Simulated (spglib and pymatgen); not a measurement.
Simulated powder pattern, Co Kα, λ = 1.79026 Å (kinematic, ideal powder, no thermal factors, no anomalous dispersion; the 14 strongest lines at most, above 1 %, up to 2θ = 90°):

| 2θ (°) | I/Imax (%) |
|---|---|
| 34.97 | 100 |
| 40.60 | 11 |
| 58.77 | 57 |
| 70.25 | 37 |
| 73.87 | 2.6 |
| 87.88 | 9.1 |

Q: Pick the candidate that matches the pattern.
(A) CuS, F-43m (No. 216), a = b = c = 5.1601 Å, α = β = γ = 90.00°
(B) MoS2, P-6m2 (No. 187), a = b = 3.1841 Å, c = 17.3346 Å, α = β = 90.00°, γ = 120.00°
(C) HgS, P6₃mc (No. 186), a = b = 4.1964 Å, c = 6.8703 Å, α = β = 90.00°, γ = 120.00°
(D) CuI, Cmcm (No. 63), a = 7.4663 Å, b = 7.4222 Å, c = 4.3070 Å, α = β = γ = 90.00°

A: A, CuS, F-43m (No. 216), a = b = c = 5.1601 Å, α = β = γ = 90.00°

Other candidates: MoS2, DFT-relaxed, Materials Project mp-1023924; HgS, DFT-relaxed, Materials Project mp-973676; CuI, DFT-relaxed, Materials Project mp-1007922.

Structure: Materials Project mp-760381, relaxed with DFT. Analysis: spglib and pymatgen, 0.01 Å.
